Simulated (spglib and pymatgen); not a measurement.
# LiYGe structure problem

Consider the following.

```xyz
9
Lattice="7.0851 0.0000 0.0000 -3.5425 6.1358 0.0000 0.0000 0.0000 4.2301" Properties=species:S:1:pos:R:3 pbc="T T T"
Li     1.6512     0.0000     2.1151
Li     2.7169     4.7059     2.1151
Li    -0.8256     1.4300     2.1151
Y     -2.0482     3.5476     0.0000
Y      4.0964     0.0000     0.0000
Y      1.4943     2.5882     0.0000
Ge     0.0000     4.0906     2.1151
Ge     3.5425     2.0453     2.1151
Ge     0.0000     0.0000     0.0000
```

Task: Find the space group, the conventional cell and the occupied Wyckoff positions.

Result: Hexagonal, point group -6m2, Pearson symbol hP9; the primitive cell holds 9 atoms. Sites, in one of the equivalent choices of origin:

Space group P-62m (No. 189); a = b = 7.085 Å, c = 4.230 Å, α = β = 90.00°, γ = 120.00°

```csv
atom,site,symmetry,x,y,z
Li,3g,m2m,0.7670,0.7670,0.5000
Y,3f,m2m,0.0000,0.5782,0.0000
Ge,2d,-6..,0.3333,0.6667,0.5000
Ge,1a,-62m,0.0000,0.0000,0.0000
```

Coordinates from mp-14209 of the Materials Project (computed, not measured). (spglib and pymatgen; tolerance 0.01 Å.)
